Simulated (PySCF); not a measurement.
Gas-phase reaction: SnF₂ + 2 H = SnH₂ + 2 F

Computed with PySCF (xtb for GFN2) and rigid-rotor harmonic-oscillator thermochemistry at 1 bar. † marks an energy on the PBE0/def2-TZVP geometry and frequencies; other levels use their own. MP2 and CCSD(T) freeze the core. Open shells (unrestricted): H (multiplicity 2), F (multiplicity 2); the rest are closed-shell singlets. GFN2 has no spin-polarisation term. Spin-orbit splitting is ignored; it lowers the true energy and changes the entropy of F. B3LYP is the form with VWN-RPA correlation. Sn: scalar-relativistic def2 core potential, no spin-orbit coupling. SnH₂: computed as isolated molecules; such fragments, hydroxides, amides, oligomers or adducts are transient or little studied in the gas. MP2 isn't extrapolated to the basis-set limit. CCSD(T) isn't extrapolated to the basis-set limit.

| level | ΔH°(298 K), kJ |
|---|---|
| B3LYP/def2-TZVP† | 471 |
| BLYP/def2-TZVP† | … |
| CCSD(T)/def2-SVP† | … |
| GFN2-xTB | 355 |
| MP2/def2-TZVPP† | … |
| PBE0/def2-SVP† | 446 |
| PBE0/def2-TZVP | 476 |
| ωB97X-V/def2-TZVP† | … |

Fill in the missing entries.


- BLYP/def2-TZVP†, ΔH°(298 K), kJ: 512
- CCSD(T)/def2-SVP†, ΔH°(298 K), kJ: 409
- MP2/def2-TZVPP†, ΔH°(298 K), kJ: 546
- ωB97X-V/def2-TZVP†, ΔH°(298 K), kJ: 485
